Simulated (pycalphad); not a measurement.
An equivalent pycalphad script:

```python
from pycalphad import Database, equilibrium, calculate, variables as v
import numpy as np
db = Database('COST507.tdb')
comps = ['AL', 'SN', 'ZN', 'VA']
phases = ['BCT_A5', 'FCC_A1', 'HCP_ZN', 'LIQUID']
eq = equilibrium(db, comps, phases, {v.X('SN'): 0.0276, v.X('ZN'): 0.0069, v.T: np.arange(1100, 349, -40), v.P: 101325, v.N: 1}, output=['HM', 'SM'])
```

All values are pycalphad results on the COST 507 light-alloy database (1999) (1 atm), not direct measurements. The database dates from 1999; later assessments differ in places, in temperatures and in the compounds included. Amounts are mole fractions of atoms.

Results at three of the temperatures:

```
T = 820.00 K, P = 101325 Pa, N = 1 mol of atoms
G = -32291 J/mol, H = 15194 J/mol, S = 57.91 J/(mol K)  (SER reference)
chemical potentials (J/mol): Al -31334, Sn -57486, Zn -65422
phase             fraction      x(Al)      x(Sn)      x(Zn)
FCC_A1              0.9540     0.9922     0.0017     0.0061
LIQUID              0.0460     0.4117     0.5657     0.0226
```

```
T = 740.00 K, P = 101325 Pa, N = 1 mol of atoms
G = -27796 J/mol, H = 12512 J/mol, S = 54.47 J/(mol K)  (SER reference)
chemical potentials (J/mol): Al -26989, Sn -48945, Zn -56172
phase             fraction      x(Al)      x(Sn)      x(Zn)
FCC_A1              0.9655     0.9926   0.000959     0.0064
LIQUID              0.0345     0.2060     0.7731     0.0209
```

```
T = 580.00 K, P = 101325 Pa, N = 1 mol of atoms
G = -19648 J/mol, H = 7742 J/mol, S = 47.22 J/(mol K)  (SER reference)
chemical potentials (J/mol): Al -19100, Sn -33991, Zn -38904
phase             fraction      x(Al)      x(Sn)      x(Zn)
FCC_A1              0.9706     0.9933   0.000154     0.0065
LIQUID              0.0294     0.0472     0.9337     0.0191
```

Changes of the phase set, refined by bisection:

| T (°C) | phases above | phases below |
|---|---|---|
| 641.6 | liquid | fcc + liquid |
| 224.5 | fcc + liquid | bct (Sn) + fcc + liquid |
| 224.2 | bct (Sn) + fcc + liquid | bct (Sn) + fcc |

FCC_A1 is fcc.
